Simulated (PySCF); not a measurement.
Gas-phase reaction: 2 Sb(CH3)3 + 4 C3H6 (cyclic) ⇌ Sb2 + 6 C3H7 (n-propyl)

Energies from PySCF (xtb for GFN2), thermal terms from the rigid-rotor harmonic-oscillator model, ideal gas at 1 bar. † marks an energy on the PBE0/def2-TZVP geometry and frequencies; other levels use their own. Open shells (unrestricted): C3H7 (n-propyl) (multiplicity 2); the rest are closed-shell singlets. GFN2 has no spin-polarisation term. Sb: scalar-relativistic def2 core potential, no spin-orbit coupling. Warning, point group unlike the PBE0 one: C3H7 (n-propyl) (GFN2-xTB).

```
level               ΔH°(298 K), kJ
------------------  --------------
GFN2-xTB                       834
HF/def2-TZVP†           (withheld)
M06-2X/def2-TZVP†              683
PBE/def2-TZVP†          (withheld)
PBE0/def2-SVP†                 523
PBE0/def2-TZVP          (withheld)
r2SCAN/def2-TZVP†              501
LDA/def2-TZVP†          (withheld)
ωB97M-V/def2-TZVP†             645
ωB97X-V/def2-TZVP†             653
```

**Question.** Some entries are withheld; supply them.

**Answer.** 
- HF/def2-TZVP†, ΔH°(298 K), kJ: 206
- PBE/def2-TZVP†, ΔH°(298 K), kJ: 579
- PBE0/def2-TZVP, ΔH°(298 K), kJ: 560
- LDA/def2-TZVP†, ΔH°(298 K), kJ: 737
